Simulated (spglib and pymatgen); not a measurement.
## VBrO in Pmmn

Space group Pmmn, origin choice 1 (No. 59); a = 3.428 Å, b = 3.777 Å, c = 8.705 Å, α = 90.00°, β = 90.00°, γ = 90.00°

```csv
atom,site,symmetry,x,y,z
V,2a,mm2,0.0000,0.0000,0.6033
Br,2b,mm2,0.0000,0.5000,0.1840
O,2b,mm2,0.5000,0.0000,0.4626
```

All V atoms are moved by 0.15 Å along [100], the rest is kept.

Question: What space group results, and how do the sites split?

Answer: Orthorhombic, point group mm2 (order 4, from 8), Pearson symbol oP6. (No energy is implied.) Sites in one of the equivalent settings:

Space group Pmn2₁ (No. 31); a = 3.777 Å, b = 8.705 Å, c = 3.428 Å, α = 90.00°, β = 90.00°, γ = 90.00°

```json
[
 {"atom": "V", "site": "2a", "symmetry": "m..", "x": "0.0000", "y": "0.6033", "z": "0.0438"},
 {"atom": "Br", "site": "2a", "symmetry": "m..", "x": "0.5000", "y": "0.1840", "z": "0.0000"},
 {"atom": "O", "site": "2a", "symmetry": "m..", "x": "0.0000", "y": "0.4626", "z": "0.5000"}
]
```

The structure is the DFT-relaxed one (GGA, GGA+U or r2SCAN) of Materials Project entry mp-27841. Analysis: spglib and pymatgen, 0.01 Å.
